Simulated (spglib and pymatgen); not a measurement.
Space group Cm (No. 8); a = 8.6809 Å, b = 6.2724 Å, c = 7.4089 Å, α = γ = 90.00°, β = 115.32°

```
atom  site  symmetry       x       y       z
----  ----  --------  ------  ------  ------
Na      2a         m  0.0019  0.5000  0.5010
Ni      4b         1  0.2530  0.2492  0.0005
H       2a         m  0.1987  0.5000  0.2357
H       2a         m  0.3122  0.0000  0.7720
H       2a         m  0.0095  0.5000  0.0075
S       2a         m  0.0951  0.0000  0.2939
S       2a         m  0.4094  0.5000  0.7084
O       2a         m  0.1584  0.5000  0.0891
O       2a         m  0.3513  0.0000  0.9180
O       4b         1  0.4875  0.3036  0.2488
O       4b         1  0.0177  0.1956  0.7533
O       2a         m  0.2228  0.0000  0.5013
O       2a         m  0.2811  0.5000  0.5011
O       2a         m  0.1904  0.0000  0.1606
O       2a         m  0.3125  0.5000  0.8401
```

### Question
Decompose the zone-centre vibrations into irreducible representations and say which are IR or Raman active.

### Answer
Point group m, 18 atoms in the primitive cell, 54 modes. Γ = 33A' + 21A''. Acoustic: 2A' + A''. IR active: 31A' + 20A''. Raman active: 31A' + 20A''. Silent: none. (Labels as in phonopy's character tables, standard setting.)

### Question
Which tensor components does the point group allow?

### Answer
* **Point group**: m
* **Centre of inversion**: no
* **Chiral (Sohncke) group**: no
* **Spontaneous polarisation**: allowed, components x, z
* **Dielectric tensor**: 4 independent; non-zero ε11, ε22, ε33, ε13
* **Piezoelectric tensor**: 10 independent; non-zero d11, d12, d13, d15, d24, d26, d31, d32, d33, d35
* **Elastic tensor**: 13 independent; non-zero C11, C12, C13, C15, C22, C23, C25, C33, C35, C44, C46, C55, C66

(Cartesian frame: b along y, a along x; Voigt indices.)

The structure is the DFT-relaxed one (GGA, GGA+U or r2SCAN) of Materials Project entry mp-1221038. (spglib and pymatgen; tolerance 0.01 Å.)
